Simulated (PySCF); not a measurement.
Gas-phase reaction: C₃H₄ (propyne) + C₃H₈ → 2 C₃H₆ (propylene)

Computed with PySCF and rigid-rotor harmonic-oscillator thermochemistry at 1 bar. Table values come from the NASA 1993 polynomials. † marks an energy on the PBE0/def2-TZVP geometry and frequencies. CCSD(T) freezes the core. All species are closed-shell singlets. B3LYP is the form with VWN-RPA correlation. CCSD(T) isn't extrapolated to the basis-set limit; its ΔH°(298 K) is -40.9 kJ in def2-SVP and -41.0 kJ in def2-TZVPP. The harmonic model lacks anharmonicity and excited electronic states, which grow with temperature; levels with a mode under 35 cm⁻¹ are left out. Internal rotation in C₃H₈, C₃H₆ (propylene) is treated as a harmonic vibration of one conformer, which makes the entropy rough.

log10 K (1 bar standard state):

| T (K) | table | B3LYP/def2-TZVP† | CCSD(T)/def2-SVP† | CCSD(T)/def2-TZVPP† |
|---|---|---|---|---|
| 800 | 3.3 | 3.8 | 3.3 | 3.4 |
| 1200 | 2.4 | 2.7 | 2.4 | 2.4 |
| 1400 | 2.1 | 2.4 | 2.2 | 2.2 |
| 1600 | 1.9 | 2.2 | 2.0 | 2.0 |
| 1800 | 1.7 | 2.0 | 1.8 | 1.8 |
Ten kJ in ΔG° is worth 0.65 decades in K at 800 K and 0.29 at 1800 K.
